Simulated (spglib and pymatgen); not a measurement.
Space group P6₃mc (No. 186); a = b = 3.925 Å, c = 6.357 Å, α = β = 90.00°, γ = 120.00°

```csv
atom,site,symmetry,x,y,z
Li,2b,3m.,0.3333,0.6667,0.3760
Cl,2b,3m.,0.6667,0.3333,0.4990
```

Describe the stacking of atomic layers parallel to (101) and the surface mesh of an ideal cut.

Surface mesh 3.925 Å × 7.471 Å, angle 105.2°, area 28.29 Å². The stacking repeats (up to a lateral shift) every 2.997 Å. Layers (atoms within 0.1 Å grouped), per mesh:

| layer | height (Å) | atoms | formal charge | gap to next (Å) |
|---|---|---|---|---|
| 1 | 0.00 | Cl | -1 | 0.50 |
| 2 | 0.50 | Cl | -1 | 0.63 |
| 3 | 1.13 | Li | +1 | 0.50 |
| 4 | 1.63 | Li | +1 | 1.37 |

With formal charges Li +1, Cl -1: every repeat unit of whole layers carries a dipole, Tasker type III (polar); the ideal cut needs charge compensation.

The structure is the DFT-relaxed one (GGA, GGA+U or r2SCAN) of Materials Project entry mp-1185319. (spglib and pymatgen; tolerance 0.01 Å.)
